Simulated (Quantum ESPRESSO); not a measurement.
# Magnetic state of HoS2 from several starts

Aim: find out which collinear order of HoS2 costs least.

Method: PW91; plane waves with SSSP 1.3 efficiency PBE potentials, no spin-orbit coupling, in Quantum ESPRESSO 7.5.

### Step 1. Starting point

It takes space group P4/nmm (No. 129, tetragonal). Conventional cell: a = 3.837 Å, b = 3.837 Å, c = 7.902 Å, α = 90.00°, β = 90.00°, γ = 90.00°. Nearest to Ho lie 9 S at 2.82 to 2.89 Å. Nearest to S lie 4 S at 2.71 Å and 4 Ho at 2.89 Å. Nearest to S lie 5 Ho at 2.82 to 2.83 Å. Farther neighbours and most contacts between anions are not listed.

The cell comes from Materials Project 2023-11-01, a database of computed structures, and need not be the stable phase.

### Step 2. Run 1, typed as ferro ++

The signs are those of the starting moments on the seeded atoms, the atoms that are given a moment.

The input, pw.in:

```
&CONTROL
  calculation = 'scf'
  prefix = 'pwscf'
  outdir = './tmp'
  pseudo_dir = './pseudo'
  disk_io = 'nowf'
/
&SYSTEM
  ibrav = 0
  celldm(1) = 8
  nat = 6
  ntyp = 2
  ecutwfc = 50
  ecutrho = 400
  nbnd = 48
  input_dft = 'pw91'
  occupations = 'smearing'
  smearing = 'fd'
  degauss = 0.00183747
  nspin = 2
  starting_magnetization(1) = 0.1905
  starting_magnetization(2) = 0
/
&ELECTRONS
  conv_thr = 1.2d-08
  electron_maxstep = 150
  mixing_beta = 0.3
/
ATOMIC_SPECIES
Ho    164.9303 Ho.paw.z_21.atompaw.wentzcovitch.v1.2.upf
S      32.0600 s_pbe_v1.4.uspp.F.UPF
CELL_PARAMETERS alat
   0.9063794771728    0.0000000000000    0.0000000000000
   0.0000000000000    0.9063794771728    0.0000000000000
   0.0000000000000    0.0000000000000    1.8665605413440
ATOMIC_POSITIONS crystal
Ho      0.0000000000    0.5000000000    0.7267125700
Ho      0.5000000000    0.0000000000    0.2732874300
S       0.0000000000    0.0000000000    0.0000000000
S       0.5000000000    0.5000000000    0.0000000000
S       0.0000000000    0.5000000000    0.3683761100
S       0.5000000000    0.0000000000    0.6316238900
K_POINTS automatic
6 6 6 0 0 0
```

On the command line:

```bash
$ OMP_NUM_THREADS=1 mpirun -n 2 pw.x -nk 2 -in pw.in > pw.out
```

Output:

```text
Program PWSCF v.7.5 starts

     file Ho.paw.z_21.atompaw.wentzcovitch.v1.2.upf: wavefunction(s)  6S 0P 5D 0D 4F 0F renormalized

     IMPORTANT: XC functional enforced from input :
     Exchange-correlation= PW91
                           (   1   4   2   2   0   0   0)
     Any further DFT definition will be discarded
     Please, verify this is what you really want

     Message from routine setup:
     using ibrav=0 with symmetry is DISCOURAGED, use correct ibrav instead

     K-points division:     npool     =       2
     Subspace diagonalization in iterative solution of the eigenvalue problem:

     G-vector sticks info
     --------------------
     sticks:   dense  smooth     PW     G-vecs:    dense   smooth      PW
     Sum        1669     845    241               105947    37583    6069

     Using Slab Decomposition

     bravais-lattice index     =            0
     lattice parameter (alat)  =       8.0000  a.u.
     unit-cell volume          =     785.1130 (a.u.)^3
     number of atoms/cell      =            6
     number of atomic types    =            2
     number of electrons       =        66.00
     number of Kohn-Sham states=           48
     kinetic-energy cutoff     =      50.0000  Ry
     charge density cutoff     =     400.0000  Ry
     scf convergence threshold =      1.2E-08
     mixing beta               =       0.3000
     number of iterations used =            8  plain     mixing
     Exchange-correlation= PW91
                           (   1   4   2   2   0   0   0)

     celldm(1)=   8.000000  celldm(2)=   0.000000  celldm(3)=   0.000000
     celldm(4)=   0.000000  celldm(5)=   0.000000  celldm(6)=   0.000000

     crystal axes: (cart. coord. in units of alat)
               a(1) = (   0.906379   0.000000   0.000000 )
               a(2) = (   0.000000   0.906379   0.000000 )
               a(3) = (   0.000000   0.000000   1.866561 )

     reciprocal axes: (cart. coord. in units 2 pi/alat)
               b(1) = (  1.103291  0.000000  0.000000 )
               b(2) = (  0.000000  1.103291  0.000000 )
               b(3) = (  0.000000  0.000000  0.535745 )

     PseudoPot. # 1 for Ho read from file:
     Ho.paw.z_21.atompaw.wentzcovitch.v1.2.upf
     Pseudo is Projector augmented-wave + core cor, Zval = 21.0
     Generated using ATOMPAW code
     Shape of augmentation charge: BESSEL
     Using radial grid of 1114 points,  8 beta functions with:
                l(1) =   0
                l(2) =   0
                l(3) =   1
                l(4) =   1
                l(5) =   2
                l(6) =   2
                l(7) =   3
                l(8) =   3
     Q(r) pseudized with 0 coefficients

     PseudoPot. # 2 for S  read from file:
     s_pbe_v1.4.uspp.F.UPF
     Pseudo is Ultrasoft + core correction, Zval =  6.0
     Generated by new atomic code, or converted to UPF format
     Using radial grid of  907 points,  6 beta functions with:
                l(1) =   0
                l(2) =   0
                l(3) =   1
                l(4) =   1
                l(5) =   2
                l(6) =   2
     Q(r) pseudized with  8 coefficients,  rinner =    1.300   1.300   1.300
                                                       1.300   1.300

     atomic species   valence    mass     pseudopotential
     Ho               21.00   164.93030     Ho( 1.00)
     S                 6.00    32.06000     S ( 1.00)

     Starting magnetic structure
     atomic species   magnetization
     Ho              0.191
     S               0.000

     16 Sym. Ops., with inversion, found ( 8 have fractional translation)

   Cartesian axes

     site n.     atom                  positions (alat units)
         1        Ho     tau(   1) = (   0.0000000   0.4531897   1.3564530  )
         2        Ho     tau(   2) = (   0.4531897   0.0000000   0.5101075  )
         3        S      tau(   3) = (   0.0000000   0.0000000   0.0000000  )
         4        S      tau(   4) = (   0.4531897   0.4531897   0.0000000  )
         5        S      tau(   5) = (   0.0000000   0.4531897   0.6875963  )
         6        S      tau(   6) = (   0.4531897   0.0000000   1.1789642  )

     number of k points=    40  Fermi-Dirac smearing, width (Ry)=  0.0018
                       cart. coord. in units 2pi/alat
        k(    1) = (   0.0000000   0.0000000   0.0000000), wk =   0.0046296
        k(    2) = (   0.0000000   0.0000000   0.0892908), wk =   0.0092593
        k(    3) = (   0.0000000   0.0000000   0.1785816), wk =   0.0092593
        k(    4) = (   0.0000000   0.0000000  -0.2678724), wk =   0.0046296
        k(    5) = (   0.0000000   0.1838818   0.0000000), wk =   0.0185185
        [... 35 further k-points ...]

     Dense  grid:   105947 G-vectors     FFT dimensions: (  48,  48,  96)

     Smooth grid:    37583 G-vectors     FFT dimensions: (  36,  36,  72)

     Generating pointlists ...
     new r_m :   0.2743 (alat units)  2.1946 (a.u.) for type    1
     new r_m :   0.2644 (alat units)  2.1150 (a.u.) for type    2

     Initial potential from superposition of free atoms

     starting charge      65.9913, renormalised to      66.0000
     Starting wfcs are   80 randomized atomic wfcs
     Checking if some PAW data can be deallocated...

     Self-consistent Calculation

     iteration #  1     ecut=    50.00 Ry     beta= 0.30
     Davidson diagonalization with overlap
     ethr =  1.00E-02,  avg # of iterations =  3.4

     total energy              =   -1759.88761477 Ry
     estimated scf accuracy    <       3.23069809 Ry

     total magnetization       =     5.29 Bohr mag/cell
     absolute magnetization    =     5.30 Bohr mag/cell

     iteration #  2     ecut=    50.00 Ry     beta= 0.30
     Davidson diagonalization with overlap
     ethr =  4.89E-03,  avg # of iterations =  5.7

     total energy              =   -1756.79736552 Ry
     estimated scf accuracy    <      69.46253199 Ry

     total magnetization       =     7.04 Bohr mag/cell
     absolute magnetization    =     7.56 Bohr mag/cell

     iteration #  3     ecut=    50.00 Ry     beta= 0.30
     Davidson diagonalization with overlap
     ethr =  4.89E-03,  avg # of iterations =  2.5

     total energy              =   -1761.88860024 Ry
     estimated scf accuracy    <       0.55793601 Ry

     total magnetization       =     8.25 Bohr mag/cell
     absolute magnetization    =     8.25 Bohr mag/cell

     [... further iterations left out ...]

     iteration # 17     ecut=    50.00 Ry     beta= 0.30
     Davidson diagonalization with overlap
     ethr =  1.94E-09,  avg # of iterations =  2.1

     total energy              =   -1762.08345820 Ry
     estimated scf accuracy    <       0.00000016 Ry

     total magnetization       =     7.78 Bohr mag/cell
     absolute magnetization    =     7.79 Bohr mag/cell

     iteration # 18     ecut=    50.00 Ry     beta= 0.30
     Davidson diagonalization with overlap
     ethr =  2.48E-10,  avg # of iterations =  4.0

     total energy              =   -1762.08345843 Ry
     estimated scf accuracy    <       0.00000020 Ry

     total magnetization       =     7.78 Bohr mag/cell
     absolute magnetization    =     7.79 Bohr mag/cell

     iteration # 19     ecut=    50.00 Ry     beta= 0.30
     Davidson diagonalization with overlap
     ethr =  2.48E-10,  avg # of iterations =  1.1

     total energy              =   -1762.08345838 Ry
     estimated scf accuracy    <       0.00000002 Ry

     total magnetization       =     7.78 Bohr mag/cell
     absolute magnetization    =     7.79 Bohr mag/cell

     iteration # 20     ecut=    50.00 Ry     beta= 0.30
     Davidson diagonalization with overlap
     ethr =  2.43E-11,  avg # of iterations =  3.4

     Magnetic moment per site  (integrated on atomic sphere of radius R)
     atom   1 (R=0.274)  charge= 18.3970  magn=  3.7676
     atom   2 (R=0.274)  charge= 18.3970  magn=  3.7676
     atom   3 (R=0.264)  charge=  4.7871  magn=  0.0184
     atom   4 (R=0.264)  charge=  4.7871  magn=  0.0184
     atom   5 (R=0.264)  charge=  4.9574  magn=  0.0596
     atom   6 (R=0.264)  charge=  4.9574  magn=  0.0596

     End of self-consistent calculation

     [... lines left out ...]
     the Fermi energy is    11.4633 ev

!    total energy              =   -1762.08345853 Ry
     estimated scf accuracy    <          1.5E-09 Ry
     smearing contrib. (-TS)   =      -0.00077221 Ry
     internal energy E=F+TS    =   -1762.08268632 Ry

     The total energy is F=E-TS. E is the sum of the following terms:
     one-electron contribution =    -434.82969657 Ry
     hartree contribution      =     242.16153902 Ry
     xc contribution           =     -95.51313569 Ry
     ewald contribution        =    -498.53921415 Ry
     one-center paw contrib.   =    -975.36217892 Ry

     total magnetization       =     7.78 Bohr mag/cell
     absolute magnetization    =     7.79 Bohr mag/cell

     convergence has been achieved in  20 iterations

=------------------------------------------------------------------------------=
   JOB DONE.
=------------------------------------------------------------------------------=
```

Elapsed: 3.1 min, on 2 MPI ranks of AMD EPYC 9R45, shared host; peak memory 1.4 GiB; 6.1 min of CPU time.

Spin moment in the atom's sphere by atom:

| atom | spin moment in the atom's sphere (μB) |
| --- | --- |
| Ho1 | 3.77 |
| Ho2 | 3.77 |
| S3 | 0.02 |
| S4 | 0.02 |
| S5 | 0.06 |
| S6 | 0.06 |

Read from the output:

```yaml
smearing_term_ts: 0.01051 eV
magnetization: 7.779 μB
absolute_magnetization: 7.791 μB
final_state: ferromagnetic
```

### Step 3. Run 2, typed as antiferro +−

Changes to pw.in since step 2:

```diff
@@ -11,6 +11,6 @@
   nat = 6
-  ntyp = 2
+  ntyp = 3
   ecutwfc = 50
   ecutrho = 400
-  nbnd = 48
+  nbnd = 44
   input_dft = 'pw91'
@@ -21,3 +21,4 @@
   starting_magnetization(1) = 0.1905
-  starting_magnetization(2) = 0
+  starting_magnetization(2) = -0.1905
+  starting_magnetization(3) = 0
 /
@@ -29,3 +30,4 @@
 ATOMIC_SPECIES
-Ho    164.9303 Ho.paw.z_21.atompaw.wentzcovitch.v1.2.upf
+Ho1   164.9303 Ho.paw.z_21.atompaw.wentzcovitch.v1.2.upf
+Ho2   164.9303 Ho.paw.z_21.atompaw.wentzcovitch.v1.2.upf
 S      32.0600 s_pbe_v1.4.uspp.F.UPF
@@ -36,4 +38,4 @@
 ATOMIC_POSITIONS crystal
-Ho      0.0000000000    0.5000000000    0.7267125700
-Ho      0.5000000000    0.0000000000    0.2732874300
+Ho1     0.0000000000    0.5000000000    0.7267125700
+Ho2     0.5000000000    0.0000000000    0.2732874300
 S       0.0000000000    0.0000000000    0.0000000000
```

Output:

```text
[banner, memory and clock lines left out]
Program PWSCF v.7.5 starts

     file Ho.paw.z_21.atompaw.wentzcovitch.v1.2.upf: wavefunction(s)  6S 0P 5D 0D 4F 0F renormalized
     file Ho.paw.z_21.atompaw.wentzcovitch.v1.2.upf: wavefunction(s)  6S 0P 5D 0D 4F 0F renormalized

     IMPORTANT: XC functional enforced from input :
     Exchange-correlation= PW91
                           (   1   4   2   2   0   0   0)
     Any further DFT definition will be discarded
     Please, verify this is what you really want

     Message from routine setup:
     using ibrav=0 with symmetry is DISCOURAGED, use correct ibrav instead

     bravais-lattice index     =            0
     lattice parameter (alat)  =       8.0000  a.u.
     unit-cell volume          =     785.1130 (a.u.)^3
     number of atoms/cell      =            6
     number of atomic types    =            3
     number of electrons       =        66.00
     number of Kohn-Sham states=           44
     kinetic-energy cutoff     =      50.0000  Ry
     charge density cutoff     =     400.0000  Ry
     scf convergence threshold =      1.2E-08
     mixing beta               =       0.3000
     number of iterations used =            8  plain     mixing
     Exchange-correlation= PW91
                           (   1   4   2   2   0   0   0)

     celldm(1)=   8.000000  celldm(2)=   0.000000  celldm(3)=   0.000000
     celldm(4)=   0.000000  celldm(5)=   0.000000  celldm(6)=   0.000000

     crystal axes: (cart. coord. in units of alat)
               a(1) = (   0.906379   0.000000   0.000000 )
               a(2) = (   0.000000   0.906379   0.000000 )
               a(3) = (   0.000000   0.000000   1.866561 )

     reciprocal axes: (cart. coord. in units 2 pi/alat)
               b(1) = (  1.103291  0.000000  0.000000 )
               b(2) = (  0.000000  1.103291  0.000000 )
               b(3) = (  0.000000  0.000000  0.535745 )

     PseudoPot. # 1 for Ho read from file:
     Ho.paw.z_21.atompaw.wentzcovitch.v1.2.upf
     Pseudo is Projector augmented-wave + core cor, Zval = 21.0

     PseudoPot. # 2 for Ho read from file:
     Ho.paw.z_21.atompaw.wentzcovitch.v1.2.upf
     Pseudo is Projector augmented-wave + core cor, Zval = 21.0

     PseudoPot. # 3 for S  read from file:
     s_pbe_v1.4.uspp.F.UPF
     Pseudo is Ultrasoft + core correction, Zval =  6.0

     atomic species   valence    mass     pseudopotential
     Ho1              21.00   164.93030     Ho( 1.00)
     Ho2              21.00   164.93030     Ho( 1.00)
     S                 6.00    32.06000     S ( 1.00)

     Starting magnetic structure
     atomic species   magnetization
     Ho1             0.191
     Ho2            -0.191
     S               0.000

      8 Sym. Ops. (no inversion) found ( 4 have fractional translation)

   Cartesian axes

     site n.     atom                  positions (alat units)
         1        Ho1    tau(   1) = (   0.0000000   0.4531897   1.3564530  )
         2        Ho2    tau(   2) = (   0.4531897   0.0000000   0.5101075  )
         3        S      tau(   3) = (   0.0000000   0.0000000   0.0000000  )
         4        S      tau(   4) = (   0.4531897   0.4531897   0.0000000  )
         5        S      tau(   5) = (   0.0000000   0.4531897   0.6875963  )
         6        S      tau(   6) = (   0.4531897   0.0000000   1.1789642  )

     number of k points=    40  Fermi-Dirac smearing, width (Ry)=  0.0018
                       cart. coord. in units 2pi/alat
        k(    1) = (   0.0000000   0.0000000   0.0000000), wk =   0.0046296
        k(    2) = (   0.0000000   0.0000000   0.0892908), wk =   0.0092593
        k(    3) = (   0.0000000   0.0000000   0.1785816), wk =   0.0092593
        k(    4) = (   0.0000000   0.0000000  -0.2678724), wk =   0.0046296
        k(    5) = (   0.0000000   0.1838818   0.0000000), wk =   0.0185185
        [... 35 further k-points ...]

     Dense  grid:   105947 G-vectors     FFT dimensions: (  48,  48,  96)

     Smooth grid:    37583 G-vectors     FFT dimensions: (  36,  36,  72)

     Generating pointlists ...
     new r_m :   0.2743 (alat units)  2.1946 (a.u.) for type    1
     new r_m :   0.2743 (alat units)  2.1946 (a.u.) for type    2
     new r_m :   0.2644 (alat units)  2.1150 (a.u.) for type    3

     Initial potential from superposition of free atoms

     starting charge      65.9913, renormalised to      66.0000
     Starting wfcs are   80 randomized atomic wfcs
     Checking if some PAW data can be deallocated...

     Self-consistent Calculation

     iteration #  1     ecut=    50.00 Ry     beta= 0.30
     Davidson diagonalization with overlap
     ethr =  1.00E-02,  avg # of iterations =  2.9

     total energy              =   -1756.62636369 Ry
     estimated scf accuracy    <       8.48944576 Ry

     total magnetization       =    -3.56 Bohr mag/cell
     absolute magnetization    =     5.23 Bohr mag/cell

     iteration #  2     ecut=    50.00 Ry     beta= 0.30
     Davidson diagonalization with overlap
     ethr =  1.00E-02,  avg # of iterations =  4.7

     total energy              =   -1761.79204267 Ry
     estimated scf accuracy    <     169.60747378 Ry

     total magnetization       =    -1.61 Bohr mag/cell
     absolute magnetization    =     1.79 Bohr mag/cell

     [... further iterations left out ...]

     iteration # 57     ecut=    50.00 Ry     beta= 0.30
     Davidson diagonalization with overlap
     ethr =  3.57E-10,  avg # of iterations =  2.3

     total energy              =   -1762.08398933 Ry
     estimated scf accuracy    <       0.00000003 Ry

     total magnetization       =    -0.00 Bohr mag/cell
     absolute magnetization    =     7.64 Bohr mag/cell

     iteration # 58     ecut=    50.00 Ry     beta= 0.30
     Davidson diagonalization with overlap
     ethr =  4.71E-11,  avg # of iterations =  4.8

     Magnetic moment per site  (integrated on atomic sphere of radius R)
     atom   1 (R=0.274)  charge= 18.3992  magn=  3.7565
     atom   2 (R=0.274)  charge= 18.3985  magn= -3.7571
     atom   3 (R=0.264)  charge=  4.7877  magn= -0.0001
     atom   4 (R=0.264)  charge=  4.7877  magn= -0.0001
     atom   5 (R=0.264)  charge=  4.9560  magn= -0.0128
     atom   6 (R=0.264)  charge=  4.9559  magn=  0.0127

     End of self-consistent calculation

     [... lines left out ...]
     the Fermi energy is    11.5077 ev

!    total energy              =   -1762.08398946 Ry
     estimated scf accuracy    <          4.1E-09 Ry
     smearing contrib. (-TS)   =      -0.00100230 Ry
     internal energy E=F+TS    =   -1762.08298716 Ry

     The total energy is F=E-TS. E is the sum of the following terms:
     one-electron contribution =    -434.88792097 Ry
     hartree contribution      =     242.21359026 Ry
     xc contribution           =     -95.51479864 Ry
     ewald contribution        =    -498.53921415 Ry
     one-center paw contrib.   =    -975.35464367 Ry

     total magnetization       =    -0.00 Bohr mag/cell
     absolute magnetization    =     7.64 Bohr mag/cell

     convergence has been achieved in  58 iterations
```

Run time: 9.3 min. Hardware: 2 MPI ranks; peak memory 1.4 GiB.

Spin moment in the atom's sphere by atom:

| atom | spin moment in the atom's sphere (μB) |
| --- | --- |
| Ho1 | 3.76 |
| Ho2 | -3.76 |
| S3 | 0.00 |
| S4 | 0.00 |
| S5 | -0.01 |
| S6 | 0.01 |

This step gave:

```
smearing term TS       : 0.01364 eV
magnetization          : 0 μB
absolute magnetization : 7.636 μB
final state            : antiferromagnetic
```

### Step 4. Run 3 (no spin polarisation)

Changes to pw.in since step 3:

```diff
@@ -11,3 +11,3 @@
   nat = 6
-  ntyp = 3
+  ntyp = 2
   ecutwfc = 50
@@ -19,6 +19,2 @@
   degauss = 0.00183747
-  nspin = 2
-  starting_magnetization(1) = 0.1905
-  starting_magnetization(2) = -0.1905
-  starting_magnetization(3) = 0
 /
@@ -30,4 +26,3 @@
 ATOMIC_SPECIES
-Ho1   164.9303 Ho.paw.z_21.atompaw.wentzcovitch.v1.2.upf
-Ho2   164.9303 Ho.paw.z_21.atompaw.wentzcovitch.v1.2.upf
+Ho    164.9303 Ho.paw.z_21.atompaw.wentzcovitch.v1.2.upf
 S      32.0600 s_pbe_v1.4.uspp.F.UPF
@@ -38,4 +33,4 @@
 ATOMIC_POSITIONS crystal
-Ho1     0.0000000000    0.5000000000    0.7267125700
-Ho2     0.5000000000    0.0000000000    0.2732874300
+Ho      0.0000000000    0.5000000000    0.7267125700
+Ho      0.5000000000    0.0000000000    0.2732874300
 S       0.0000000000    0.0000000000    0.0000000000
```

Output:

```text
     [... lines left out ...]
Program PWSCF v.7.5 starts
     [... lines left out ...]
     number of atoms/cell      =            6
     [... lines left out ...]
     number of electrons       =        66.00
     number of Kohn-Sham states=           44
     kinetic-energy cutoff     =      50.0000  Ry
     charge density cutoff     =     400.0000  Ry
     scf convergence threshold =      1.2E-08
     [... lines left out ...]
     16 Sym. Ops., with inversion, found ( 8 have fractional translation)
     [... lines left out ...]
     number of k points=    40  Fermi-Dirac smearing, width (Ry)=  0.0018
     [... lines left out ...]
     iteration # 20     ecut=    50.00 Ry     beta= 0.30
     [... lines left out ...]
     the Fermi energy is    11.1331 ev
!    total energy              =   -1761.64800179 Ry
     estimated scf accuracy    <          7.8E-09 Ry
     smearing contrib. (-TS)   =      -0.00972099 Ry
     [... lines left out ...]
     convergence has been achieved in  20 iterations
```

It took 1.8 min on 2 MPI ranks; peak memory 1.2 GiB; 3.6 min of CPU time.

This step gave:

```
smearing term TS : 0.1323 eV
final state      : non-magnetic (no spin polarisation)
```

(Part 1 of 2 ends here.)

[Logs and program files are shortened in this print: banners, set-up blocks, solver, clock and traceback lines can be left out without a mark of their own.]

[Logs are printed without paths, hosts, clocks, repeated set-up lines and the standing remarks that a program may print on its own settings, such as how far it seeks lower states.]

[Hosts, paths, dates, database ids (printed as entryN), source tags and the programs' standing remarks are cut or masked in the printed files.]

[Where a cell is said to come from a database of computed structures, the database is the Materials Project.]
